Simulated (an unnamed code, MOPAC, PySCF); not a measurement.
AsH3 (SMILES [AsH3]) and CH3Br (SMILES CBr) are pulled apart as rigid monomers along the line of their centres of mass, from the B3LYP-D3(BJ)/def2-TZVP minimum. Starting geometry (charge 0, multiplicity 1):
```xyz
9

As    -0.162     0.176    -0.315
H     -1.201    -0.918    -0.515
H      0.964    -0.831    -0.132
H      0.098     0.298    -1.815
C     -0.919     1.038     3.477
Br    -0.759    -0.903     3.266
H     -0.754     1.481     2.500
H     -0.165     1.352     4.189
H     -1.918     1.245     3.844
```

Interaction energies with rigid monomers; basis-set methods are counterpoise corrected unless marked otherwise.

Rows in 6-31G*, LANL2DZ carry no dispersion term and start afresh at each structure (6-31G* with six Cartesian d functions); the Pople sets are all-electron and without relativity. LANL2DZ brings its own core potentials from Na on. The state reached by AM1 isn't checked.

Run with the unnamed code with Gaussian orbitals; MOPAC for AM1 (differences of heats of formation); PySCF for 6-31G* rows, LANL2DZ rows.

| As1···Br6 (Å) | AM1 (kcal/mol) | HF/6-31G* (kcal/mol) | BP86/6-31G* (no counterpoise) (kcal/mol) | B3LYP/LANL2DZ (no counterpoise) (kcal/mol) | wB97X-V/def2-TZVPPD (kcal/mol) |
|---|---|---|---|---|---|
| 3.41 | -2.24 | 3.44 | 1.25 | 1.22 | -0.86 |
| 3.79 | -1.14 | 0.45 | -0.13 | -0.67 | -2.00 |
| 4.35 | -0.47 | -0.46 | -0.28 | -0.83 | -1.51 |
| 5.30 | -0.21 | [?] | [?] | -0.38 | -0.57 |
| 6.81 | -0.08 | -0.12 | -0.10 | -0.14 | -0.14 |

### Question
Fill in the missing entries.

### Answer

- 5.30, HF/6-31G* (kcal/mol): -0.33
- 5.30, BP86/6-31G* (no counterpoise) (kcal/mol): -0.15
